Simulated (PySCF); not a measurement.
Gas-phase reaction: GeH2Cl2 + 2 GeH3 = GeH2 + 2 GeH3Cl

Energies from PySCF, thermal terms from the rigid-rotor harmonic-oscillator model, ideal gas at 1 bar. † marks an energy on the PBE0/def2-TZVP geometry and frequencies; other levels use their own. CCSD(T) freezes the core. Open shells (unrestricted): GeH3 (multiplicity 2); the rest are closed-shell singlets. Ge: all electrons, no relativistic terms. GeH3, GeH2: computed as isolated molecules; such fragments, hydroxides, amides, oligomers or adducts are transient or little studied in the gas. CCSD(T) isn't extrapolated to the basis-set limit.

BLYP/def2-TZVP† gives ΔH°(298 K) = -110 kJ.

Q: What do PBE0/def2-SVP†, PBE0/def2-TZVP, CCSD(T)/def2-SVP† give?

A: PBE0/def2-SVP†: -83 kJ; PBE0/def2-TZVP: -86 kJ; CCSD(T)/def2-SVP†: -88 kJ. For scale, ΔH°(298 K) is -110 kJ at this level, -104 kJ at ωB97M-V/def2-TZVP†, and runs from -230 to -47 kJ over the 20 levels computed.
